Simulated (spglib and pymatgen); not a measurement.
Dy₈Rh₅C₁₂: monoclinic, a = 27.9402 Å, b = 3.5570 Å, c = 7.4184 Å, α = 90.00°, β = 93.95°, γ = 90.00°.

Task: Give the spacings of the planes (-1 3 3) and (232) and the angle between them.

Result: d(-1 3 3) = 1.069 Å, d(232) = 1.124 Å, angle between normals 10.1°; both lie in the zone [-3 8 -9].

Task: Give the spacings of the planes (-1 3 -2) and (2 2 -1) and the angle between them.

Result: d(-1 3 -2) = 1.127 Å, d(2 2 -1) = 1.719 Å, angle between normals 10.6°; both lie in the zone [1 -5 -8].

Task: Compute d for (-1 1 2) and (-1 1 0) and their interplanar angle.

Result: d(-1 1 2) = 2.565 Å, d(-1 1 0) = 3.528 Å, angle between normals 43.9°; both lie in the zone [-1 -1 0].

Structure: Materials Project mp-1192193, relaxed with DFT. By spglib and pymatgen, symprec 0.01 Å.
